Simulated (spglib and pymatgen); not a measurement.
Space group P2₁/c (No. 14); a = 6.910 Å, b = 13.842 Å, c = 12.433 Å, α = γ = 90.00°, β = 123.35°

```
atom  site  symmetry       x       y       z
----  ----  --------  ------  ------  ------
Ba      2a        -1  0.0000  0.0000  0.0000
Ba      4e         1  0.1941  0.1566  0.3823
As      4e         1  0.2867  0.0001  0.6854
As      4e         1  0.0424  0.3536  0.1434
As      4e         1  0.6068  0.4406  0.1791
As      4e         1  0.3579  0.8151  0.0338
As      4e         1  0.3123  0.4189  0.3697
As      4e         1  0.2592  0.2212  0.1352
As      4e         1  0.6512  0.2821  0.2765
```

Question: Expand the sites to the full conventional cell.

Answer: 34 atoms, in fractional coordinates:

| atom | x | y | z |
|---|---|---|---|
| Ba | 0.0000 | 0.0000 | 0.0000 |
| Ba | 0.0000 | 0.5000 | 0.5000 |
| Ba | 0.1941 | 0.1566 | 0.3823 |
| Ba | 0.1941 | 0.3434 | 0.8823 |
| Ba | 0.8059 | 0.6566 | 0.1177 |
| Ba | 0.8059 | 0.8434 | 0.6177 |
| As | 0.2867 | 0.0001 | 0.6854 |
| As | 0.2867 | 0.4999 | 0.1854 |
| As | 0.7133 | 0.5001 | 0.8146 |
| As | 0.7133 | 0.9999 | 0.3146 |
| As | 0.0424 | 0.1464 | 0.6434 |
| As | 0.0424 | 0.3536 | 0.1434 |
| As | 0.9576 | 0.6464 | 0.8566 |
| As | 0.9576 | 0.8536 | 0.3566 |
| As | 0.3932 | 0.5594 | 0.8209 |
| As | 0.3932 | 0.9406 | 0.3209 |
| As | 0.6068 | 0.0594 | 0.6791 |
| As | 0.6068 | 0.4406 | 0.1791 |
| As | 0.3579 | 0.6849 | 0.5338 |
| As | 0.3579 | 0.8151 | 0.0338 |
| As | 0.6421 | 0.1849 | 0.9662 |
| As | 0.6421 | 0.3151 | 0.4662 |
| As | 0.3123 | 0.0811 | 0.8697 |
| As | 0.3123 | 0.4189 | 0.3697 |
| As | 0.6877 | 0.5811 | 0.6303 |
| As | 0.6877 | 0.9189 | 0.1303 |
| As | 0.2592 | 0.2212 | 0.1352 |
| As | 0.2592 | 0.2788 | 0.6352 |
| As | 0.7408 | 0.7212 | 0.3648 |
| As | 0.7408 | 0.7788 | 0.8648 |
| As | 0.3488 | 0.7179 | 0.7235 |
| As | 0.3488 | 0.7821 | 0.2235 |
| As | 0.6512 | 0.2179 | 0.7765 |
| As | 0.6512 | 0.2821 | 0.2765 |

Structure: Materials Project mp-524, relaxed with DFT. Analysis: spglib and pymatgen, 0.01 Å.
